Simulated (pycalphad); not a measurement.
Computed with pycalphad from the COST 507 light-alloy database (1999), at 1 atm. No gas phase is included, though pure Mg would boil below 1377 °C. These are 1990s assessments: newer ones move some temperatures and phases. Diffusion is slow at the low end, where real alloys seldom reach equilibrium.

Task: How does the equilibrium phase assembly of Al-3.32Mg-0.36Mn (at.%) change on cooling from 1377 °C to 97 °C?

Result: 
| T (°C) | phases above | phases below |
|---|---|---|
| 644.1 | liquid | fcc + liquid |
| 610.2 | fcc + liquid | AL6MN + fcc |
| 187.0 | AL6MN + fcc | AL6MN + ALMG_BETA + fcc |
| 167 ± 1 | AL6MN + ALMG_BETA + fcc | AL12MN + ALMG_BETA + fcc |
Changes were sought between steps of 40 K, so a narrower field can be missed.

Database names, with the compositions (at.%) that they take in these runs: AL6MN: Al 86 Mn 14; ALMG_BETA: Al 61 Mg 39; AL12MN: Al 92 Mn 8.
